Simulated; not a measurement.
# Gap against strain: armchair germanene nanoribbon (N = 6, H edges)

Set-up. Plane waves with PAW datasets, PBE, Fermi-Dirac smearing of 0.05 eV, no spin-orbit coupling. The period is scaled from its relaxed value of 7.008 Å and the atoms relax, within the symmetry of the start, at each strain ε (in %); gaps, in eV, are read on a band path.

| period (Å) | energy (eV a cell) | place of the conduction minimum (Γ = 0, Z = 1) | ε | gap |
| --- | --- | --- | --- | --- |
| 6.728 | +0.149 | 0.00 | −4 | 0.39 |
| 6.868 | +0.037 | 0.00 | −2 | 0.4265 |
| 7.008 | 0.000 | 0.00 | 0 | 0.4569 |
| 7.288 | +0.137 | 0.00 | 4 | 0.5137 |
| 7.428 | +0.301 | 0.00 | 6 | 0.5385 |

One run is withheld: period (Å) = 7.148, with ε = 2. Fit a straight line gap = a + b × ε to the 5 rows shown and predict it.

**Fit.** The means are 0.8 for ε and 0.4651 for gap. The sum of products of deviations is 1.012 and the sum of squares in ε is 68.8, so b = 1.012 / 68.8 = 0.01471 and a = 0.4651 − (0.01471) × 0.8 = 0.4534. The residuals' standard deviation, with 3 degrees of freedom, is σ = 0.0041.

**Prediction.** gap = 0.4534 + (0.01471) × 2 = 0.4828. The run gave 0.4852, so the prediction less the run is −0.0024. The standard error of a prediction there, σ√(1 + 1/5 + (2 − 0.8)²/68.8), is 0.0045, and the miss is 0.54 times that, for a point between the fitted rows. With so few rows σ is itself uncertain.

The gap widens at every step from compression to tension.

**Limits.** Kohn-Sham gaps of a wire among periodic images, which in a check on one flat ribbon (7 Å apart) lowered the gap by 0.2 eV and flattened the slope; the slope b × 100 is a mean deformation potential of the gap, in eV per unit strain. Between neighbouring runs it lies between 1.2 and 1.8 eV. The unstrained row comes from a denser mesh than the others, which shifts its energy a little. Series of this kind are told only where this holds: a gap at every strain (compound wires with polar facets were set aside first). 88 of 101 did.

Measured cost of this study's runs, whether or not they are used above (PBE, Ge3H, 16 atoms, cutoff 420 eV), all on 4 threads of Arm Neoverse V1, shared host:

| run | k-mesh | runs | wall time |
| --- | --- | --- | --- |
| cell relaxation | 1×1×12 | 1 | 84 s |
| SCF, bands and DOS | 1×1×12 | 1 | 1.7 min |
| relaxation of atoms and bands | 1×1×9 | 5 | 1.8 to 2.2 min each |
